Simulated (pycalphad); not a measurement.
## Freezing of Sn-Al alloys with rising Al

Computed with pycalphad from the COST 507 light-alloy database (1999), at 1 atm. The database dates from 1999; later assessments differ in places, in temperatures and in the compounds included. Amounts are mole fractions of atoms.

Scheil-Gulliver runs (no diffusion in the solid, steps of 2 K) beside full equilibrium.

| alloy | liquidus (°C) | Scheil, half solid (°C) | Scheil, 80 % solid (°C) | Scheil, invariant end (°C) | liquid left at that end | equilibrium solidus (°C) |
|---|---|---|---|---|---|---|
| Sn-0.6742Al (wt.%) | 261 | at the invariant end | at the invariant end | 229 | 0.99 | 229 |
| Sn-1.023Al (wt.%) | … | at the invariant end | at the invariant end | 229 | … | 229 |
| Sn-1.38Al (wt.%) | 325 | at the invariant end | at the invariant end | 229 | 0.96 | 229 |

Q: What belongs in the gaps?

A: 
- Sn-1.023Al (wt.%), liquidus (°C): 297
- Sn-1.023Al (wt.%), liquid left at that end: 0.98
